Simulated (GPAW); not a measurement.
# 1T-GeClI monolayer in an electric field, part 2 of 2

Wanted: the out-of-plane polarisability of 1T-GeClI monolayer.

GPAW 26.7.0; GPAW, PAW setups; layer in a repeated cell with vacuum, relaxation of atoms and in-plane cell (the session's first sound run).

So far. Step 5 (In a field): The dipole is now -0.0956 e Å, against -0.055 in the run without a field.

### Step 7. Field on

Level of this step: GPAW, PAW setups; slab in vacuum (GPAW).

File run.py:

```python
import json
import numpy as np
from ase import Atoms
from gpaw import GPAW, PW
from gpaw.external import ConstantElectricField

slab = Atoms(
    ['I', 'Ge', 'Cl'],
    positions=[
        [2.06129, 1.19009, 8.00000],
        [-0.00000, 0.00000, 9.83776],
        [0.00000, 2.38016, 11.17703]],
    cell=[[4.12257, 0.0, 0.0], [-2.06129, 3.57025, 0.0], [0.0, 0.0, 19.177]],
    pbc=[True, True, False])

slab.calc = GPAW(mode=PW(400), xc='PBE', kpts={'size': (9, 9, 1), 'gamma': True},
                 occupations={'name': 'fermi-dirac', 'width': 0.05}, nbands='200%',
                 convergence={'density': 1e-05}, maxiter=200,
                 poissonsolver={'dipolelayer': 'xy'},
                 external=ConstantElectricField(0.05, [0, 0, 1]),
                 symmetry={'tolerance': 1e-3}, txt='slab.txt')
result = {}
energy = slab.get_potential_energy()
fermi = slab.calc.get_fermi_level()
v = slab.calc.get_electrostatic_potential().mean((0, 1)) - fermi
n = slab.calc.get_pseudo_density().mean((0, 1))
L = slab.cell[2, 2]
z = np.arange(len(v)) * L / len(v)
low, high = slab.positions[:, 2].min(), slab.positions[:, 2].max()
below, above = np.interp([low - 5.8, high + 5.8], z, v)
slopes = [np.interp(x, z, np.gradient(v, z)) for x in (low - 5.8, high + 5.8)]
eps = np.array([[slab.calc.get_eigenvalues(k, s) for k in range(len(slab.calc.get_ibz_k_points()))]
                for s in range(slab.calc.get_number_of_spins())]) - fermi
top, bottom = eps[eps < 0].max(), eps[eps > 0].min()
dipole = slab.get_dipole_moment()[2]
print(f'energy {energy:.4f} eV, Fermi level {fermi:.4f} eV, dipole {dipole:.5f} e A')
print(f'potential 5.8 A off the faces, from the Fermi level: lower {below:.4f} eV, upper {above:.4f} eV')
print(f'slope of the potential there: lower {slopes[0]:.5f}, upper {slopes[1]:.5f} eV/A')
print(f'nearest levels on the mesh: {top:.4f} and {bottom:.4f} eV')
print('magnetic moment', round(slab.get_magnetic_moment(), 3))
result.update(energy=energy, fermi=fermi, dipole=dipole, below=below, above=above, slopes=slopes, edges=[top, bottom],
              z=z.tolist(), v=v.tolist(), n=n.tolist(), positions=slab.positions.tolist(),
              forces=slab.get_forces(apply_constraint=False).tolist(), moments=slab.get_magnetic_moments().tolist())
json.dump(result, open('result.json', 'w'))
```

The run is started by

```sh
> OMP_NUM_THREADS=1 OPENBLAS_NUM_THREADS=1 python run.py
```

What it wrote:

```text
energy -9.4358 eV, Fermi level -2.1375 eV, dipole -0.03611 e A
potential 5.8 A off the faces, from the Fermi level: lower 4.8282 eV, upper 5.2721 eV
slope of the potential there: lower -0.00011, upper 0.00012 eV/A
nearest levels on the mesh: -1.5397 and 1.0590 eV
magnetic moment 0.0
```

Elapsed: 29 s, on 1 thread of AMD EPYC 7B13 (Zen 3), shared host; peak memory 0.3 GiB.

Electrostatic potential energy of an electron (without an applied field's), less the Fermi level, planar mean against z:

z (Å), electrostatic potential energy of an electron (without an applied field's), less the Fermi level, planar mean (eV) and a bar from the least value:
```
      0.0        5.1 ##############################
      0.5        4.8 #############################
      1.0        4.8 #############################
      1.5        4.8 #############################
      2.0        4.8 #############################
      2.5        4.8 #############################
      3.0        4.8 #############################
      3.5        4.8 #############################
      4.0        4.8 #############################
      4.5        4.8 #############################
      5.0        4.8 #############################
      5.5        4.8 #############################
      6.0        4.7 #############################
      6.5        4.2 ############################
      7.0        2.0 #########################
      7.5       -5.6 ##############
      8.0      -14.9 
      8.5       -6.6 ############
      9.0       -1.6 ####################
      9.5       -6.3 #############
     10.0       -8.9 #########
     10.5       -3.4 #################
     11.0       -8.7 #########
     11.5       -4.2 ################
     12.0        3.2 ###########################
     12.5        4.9 #############################
     13.0        5.2 ##############################
     13.5        5.3 ##############################
     14.0        5.3 ##############################
     14.5        5.3 ##############################
     15.0        5.3 ##############################
     15.5        5.3 ##############################
     16.0        5.3 ##############################
     16.5        5.3 ##############################
     17.0        5.3 ##############################
     17.5        5.3 ##############################
     18.0        5.3 ##############################
     18.5        5.3 ##############################
     19.0        5.2 ##############################
```

### Step 8. In a field

run.py: that of step 7 with these lines changed.

```diff
@@ -19,3 +19,3 @@
                  poissonsolver={'dipolelayer': 'xy'},
-                 external=ConstantElectricField(0.05, [0, 0, 1]),
+                 external=ConstantElectricField(0.1, [0, 0, 1]),
                  symmetry={'tolerance': 1e-3}, txt='slab.txt')
```

What it wrote:

```text
energy -9.4345 eV, Fermi level -2.1520 eV, dipole -0.01626 e A
potential 5.8 A off the faces, from the Fermi level: lower 4.9680 eV, upper 5.1678 eV
slope of the potential there: lower -0.00011, upper 0.00012 eV/A
nearest levels on the mesh: -1.5357 and 1.0641 eV
magnetic moment 0.0
```

Run time: 29 s. Hardware: 1 thread; peak memory 0.29 GiB.

The dipole is now -0.0163 e Å, against -0.055 in the run without a field.

### Step 9. Field on

run.py: that of step 8 with these lines changed.

```diff
@@ -19,3 +19,3 @@
                  poissonsolver={'dipolelayer': 'xy'},
-                 external=ConstantElectricField(0.1, [0, 0, 1]),
+                 external=ConstantElectricField(0.2, [0, 0, 1]),
                  symmetry={'tolerance': 1e-3}, txt='slab.txt')
```

What it wrote:

```text
energy -9.4349 eV, Fermi level -2.1787 eV, dipole 0.02347 e A
potential 5.8 A off the faces, from the Fermi level: lower 5.2458 eV, upper 4.9573 eV
slope of the potential there: lower -0.00012, upper 0.00011 eV/A
nearest levels on the mesh: -1.5304 and 1.0713 eV
magnetic moment 0.0
```

Elapsed: 28 s, on 1 thread; peak memory 0.3 GiB.

The dipole is now 0.0235 e Å, against -0.055 in the run without a field.

### Step 10. Field on

run.py: that of step 9 with these lines changed.

```diff
@@ -19,3 +19,3 @@
                  poissonsolver={'dipolelayer': 'xy'},
-                 external=ConstantElectricField(0.2, [0, 0, 1]),
+                 external=ConstantElectricField(0.3, [0, 0, 1]),
                  symmetry={'tolerance': 1e-3}, txt='slab.txt')
```

What it wrote:

```text
energy -9.4392 eV, Fermi level -2.2020 eV, dipole 0.06325 e A
potential 5.8 A off the faces, from the Fermi level: lower 5.5210 eV, upper 4.7433 eV
slope of the potential there: lower -0.00012, upper 0.00011 eV/A
nearest levels on the mesh: -1.5291 and 1.0741 eV
magnetic moment 0.0
```

The job ended after 28 s (1 thread; peak memory 0.3 GiB).

The dipole is now 0.0633 e Å, against -0.055 in the run without a field.

### Step 11. The series

The members are put on one axis.

This step: induced dipole against applied field (GPAW 26.7.0).

The dipole along the normal by field:

```tsv
field (V/Å)	dipole along the normal (e·Å)
-0.200	-0.135
-0.100	-0.0956
-0.050	-0.0758
0.000	-0.0552
0.050	-0.0361
0.100	-0.0163
0.200	0.0235
0.300	0.0633
```

### Step 12. Outcome

- work function, upper and lower face (Fermi level placed in the gap by the smearing): 5.318 and 4.630 eV
- ionisation energy from the upper face (highest filled level on the mesh): 6.92 eV
- electron affinity from the upper face (lowest empty Kohn-Sham level on the mesh): 4.32 eV
- dipole along the normal: -0.0552 e Å
- induced dipole per field: 0.397 e Å per V/Å
- out-of-plane polarisability per area, α/(ε0 A): 4.88 Å

The field induces 0.397 e Å per V/Å, a polarisable thickness α/(ε0 A) of 4.88 Å beside 3.18 Å between the outermost nuclei. A perfect conductor would give the distance between its two image planes; a dielectric of thickness t gives t(1 - 1/ε). The two faces differ by 0.69 eV, the step that the slab's dipole makes (e p/(ε0 A) gives 0.68 eV), so the dipole layer is needed. The levels nearest the Fermi level on the mesh lie 2.60 eV apart, so the slab is gapped there: the smearing puts the Fermi level inside the gap, and from either face the ionisation energy is the work function plus 1.6 eV. Both are Kohn-Sham levels on the mesh, and semilocal gaps are too small, so the affinity tends to come out too large and the ionisation energy too small. The induced dipole is linear in the field over this range. The starting lattice was a guess from atomic radii; the relaxation moved it by 12 %. With elements this heavy, spin-orbit coupling can move band edges by tenths of an eV. The relaxation of atoms and cell ran in a fully periodic cell without the dipole layer, so the atoms of this polar layer felt a small spurious field. The layer's cell and atoms come from the relaxation; spin-orbit coupling and temperature are left out.

[Logs are printed without paths, hosts, clocks, repeated set-up lines and the standing remarks that a program may print on its own settings, such as how far it seeks lower states.]

[Hosts, paths, dates, database ids (printed as entryN), source tags and the programs' standing remarks are cut or masked in the printed files.]
